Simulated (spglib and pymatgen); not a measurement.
# SrMgF4: one structure

This cell was written in a non-standard basis with a shifted origin.

```yaml
crystal:
  lattice:
    - [4.07702, 0.00000, 5.60093]
    - [2.03851, 7.51371, 5.60093]
    - [-2.03851, 7.51371, 5.60093]
  atoms:
    - { symbol: F, position: [0.54856, 0.18463, 0.39967] }
    - { symbol: F, position: [0.72233, 0.79798, 0.36056] }
    - { symbol: F, position: [0.80054, 0.30467, 0.02367] }
    - { symbol: F, position: [0.62677, 0.69132, 0.06278] }
    - { symbol: F, position: [0.67455, 0.24465, 0.71167] }
    - { symbol: F, position: [0.30452, 0.80069, 0.52765] }
    - { symbol: F, position: [0.04458, 0.68861, 0.89569] }
    - { symbol: F, position: [0.17455, 0.74465, 0.21167] }
    - { symbol: Mg, position: [0.74773, 0.25988, 0.87326] }
    - { symbol: Mg, position: [0.60137, 0.22942, 0.55008] }
    - { symbol: Sr, position: [0.26255, 0.98765, 0.63067] }
    - { symbol: Sr, position: [0.08655, 0.50165, 0.79267] }
```

**Question.** Reduce this cell to its standard setting and name the space group.

**Answer.** Orthorhombic, point group mmm, Pearson symbol oS24; the primitive cell holds 12 atoms. Sites, in one of the equivalent choices of origin:

Space group Cmcm (No. 63); a = 4.077 Å, b = 15.027 Å, c = 5.601 Å, α = 90.00°, β = 90.00°, γ = 90.00°

```
atom  site  symmetry       x       y       z
----  ----  --------  ------  ------  ------
Sr      4c       m2m  0.0000  0.6690  0.2500
Mg      4c       m2m  0.0000  0.0884  0.7500
F       4a     2/m..  0.0000  0.0000  0.0000
F       8f       m..  0.0000  0.1860  0.5020
F       4c       m2m  0.0000  0.3989  0.2500
```

The structure is the DFT-relaxed one (GGA, GGA+U or r2SCAN) of Materials Project entry mp-15316. Analysis: spglib and pymatgen, 0.01 Å.
